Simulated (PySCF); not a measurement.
Gas-phase reaction: 2 P + 3 SiH4 ⇌ 2 H3SiPH2 + SiH2

Computed with PySCF and rigid-rotor harmonic-oscillator thermochemistry at 1 bar. † marks an energy on the PBE0/def2-TZVP geometry and frequencies; other levels use their own. MP2 freezes the core. Open shells (unrestricted): P (multiplicity 4); the rest are closed-shell singlets. MP2 isn't extrapolated to the basis-set limit.

MP2/def2-SVP† gives ΔH°(298 K) = -253 kJ.

Problem. What do BLYP/def2-TZVP†, PBE/def2-TZVP†, PBE0/def2-TZVP give?

Solution. BLYP/def2-TZVP†: -398 kJ; PBE/def2-TZVP†: -439 kJ; PBE0/def2-TZVP: -407 kJ. For scale, ΔH°(298 K) is -253 kJ at this level, -430 kJ at ωB97M-V/def2-TZVP†, and runs from -560 to -33 kJ over the 20 levels computed.
